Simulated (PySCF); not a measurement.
Gas-phase reaction: SiCl2 + ClO → SiOCl2 + Cl

Computed with PySCF and rigid-rotor harmonic-oscillator thermochemistry at 1 bar. † marks an energy on the PBE0/def2-TZVP geometry and frequencies; other levels use their own. 6-31G* has spherical d functions here. Open shells (unrestricted): ClO (multiplicity 2), Cl (multiplicity 2); the rest are closed-shell singlets. Spin-orbit splitting is ignored; it lowers the true energy and changes the entropy of ClO, Cl. B3LYP is the form with VWN-RPA correlation. SiOCl2: computed as isolated molecules; such fragments, hydroxides, amides, oligomers or adducts are transient or little studied in the gas.

```tsv
level	ΔH°(298 K), kJ
B3LYP/6-31G*	(withheld)
M06-2X/def2-TZVP†	-258
r2SCAN/def2-TZVP†	-260
ωB97M-V/def2-TZVP†	-250
ωB97X-V/def2-TZVP†	(withheld)
```

Q: Some entries are withheld; supply them.

A: 
- B3LYP/6-31G*, ΔH°(298 K), kJ: -237
- ωB97X-V/def2-TZVP†, ΔH°(298 K), kJ: -258
